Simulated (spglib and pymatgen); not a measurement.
Yb8Si11 in Imm2

Space group Imm2 (No. 44); a = 4.4141 Å, b = 7.7462 Å, c = 24.5214 Å, α = 90.00°, β = 90.00°, γ = 90.00°

```tsv
atom	site	symmetry	x	y	z
Yb	2a	mm2	0.0000	0.0000	0.5725
Yb	2b	mm2	0.5000	0.0000	0.0753
Yb	2a	mm2	0.0000	0.0000	0.2998
Yb	2b	mm2	0.0000	0.5000	0.3026
Yb	4d	m..	0.5000	0.2485	0.2054
Yb	4d	m..	0.0000	0.2499	0.4313
Si	2a	mm2	0.0000	0.0000	0.8946
Si	4d	m..	0.0000	0.2532	0.1156
Si	4d	m..	0.0000	0.2468	0.8322
Si	2a	mm2	0.0000	0.0000	0.1721
Si	2b	mm2	0.5000	0.0000	0.3877
Si	4d	m..	0.0000	0.2165	0.0198
Si	2b	mm2	0.5000	0.0000	0.4839
Si	2b	mm2	0.0000	0.5000	0.1746
```

**Question.** Generate every atomic position in the conventional cell.

**Answer.** 38 atoms, in fractional coordinates:

| atom | x | y | z |
|---|---|---|---|
| Yb | 0.0000 | 0.0000 | 0.5725 |
| Yb | 0.5000 | 0.5000 | 0.0725 |
| Yb | 0.0000 | 0.5000 | 0.5753 |
| Yb | 0.5000 | 0.0000 | 0.0753 |
| Yb | 0.0000 | 0.0000 | 0.2998 |
| Yb | 0.5000 | 0.5000 | 0.7998 |
| Yb | 0.0000 | 0.5000 | 0.3026 |
| Yb | 0.5000 | 0.0000 | 0.8026 |
| Yb | 0.0000 | 0.2515 | 0.7054 |
| Yb | 0.0000 | 0.7485 | 0.7054 |
| Yb | 0.5000 | 0.2485 | 0.2054 |
| Yb | 0.5000 | 0.7515 | 0.2054 |
| Yb | 0.0000 | 0.2500 | 0.4313 |
| Yb | 0.0000 | 0.7500 | 0.4313 |
| Yb | 0.5000 | 0.2500 | 0.9313 |
| Yb | 0.5000 | 0.7500 | 0.9313 |
| Si | 0.0000 | 0.0000 | 0.8946 |
| Si | 0.5000 | 0.5000 | 0.3946 |
| Si | 0.0000 | 0.2532 | 0.1156 |
| Si | 0.0000 | 0.7468 | 0.1156 |
| Si | 0.5000 | 0.2468 | 0.6156 |
| Si | 0.5000 | 0.7532 | 0.6156 |
| Si | 0.0000 | 0.2468 | 0.8322 |
| Si | 0.0000 | 0.7532 | 0.8322 |
| Si | 0.5000 | 0.2532 | 0.3322 |
| Si | 0.5000 | 0.7468 | 0.3322 |
| Si | 0.0000 | 0.0000 | 0.1721 |
| Si | 0.5000 | 0.5000 | 0.6721 |
| Si | 0.0000 | 0.5000 | 0.8877 |
| Si | 0.5000 | 0.0000 | 0.3877 |
| Si | 0.0000 | 0.2165 | 0.0198 |
| Si | 0.0000 | 0.7835 | 0.0198 |
| Si | 0.5000 | 0.2835 | 0.5198 |
| Si | 0.5000 | 0.7165 | 0.5198 |
| Si | 0.0000 | 0.5000 | 0.9839 |
| Si | 0.5000 | 0.0000 | 0.4839 |
| Si | 0.0000 | 0.5000 | 0.1746 |
| Si | 0.5000 | 0.0000 | 0.6746 |

The structure is the DFT-relaxed one (GGA, GGA+U or r2SCAN) of Materials Project entry mp-640566. Worked out with spglib and pymatgen to 0.01 Å.
